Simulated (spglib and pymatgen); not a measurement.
Space group Fd-3m, origin choice 1 (No. 227); a = b = c = 6.912 Å, α = β = γ = 90.00°

```csv
atom,site,symmetry,x,y,z
Zr,8b,-43m,0.5000,0.5000,0.5000
Ni,16c,.-3m,0.1250,0.1250,0.1250
```

Q: Which lines does a powder of this crystal give with neutron radiation (λ = 1.5401 Å)?

A: Simulated powder pattern, neutron, λ = 1.5401 Å (kinematic, ideal powder, no thermal factors, coherent scattering alone; the 30 strongest lines at most, above 1 %, up to 2θ = 90°):

| 2θ (°) | I/Imax (%) | hkl |
|---|---|---|
| 22.25 | 13 | (111) |
| 36.74 | 15 | (220) |
| 43.37 | 100 | (311) |
| 45.40 | 55 | (222) |
| 52.93 | 14 | (400) |
| 58.11 | 7.2 | (331) |
| 66.16 | 11 | (422) |
| 70.75 | 62 | (511)+(333) |
| 78.13 | 67 | (440) |
| 82.46 | 9.0 | (531) |
| 89.60 | 7.8 | (620) |

Structure: Materials Project mp-2250, relaxed with DFT. Worked out with spglib and pymatgen to 0.01 Å.
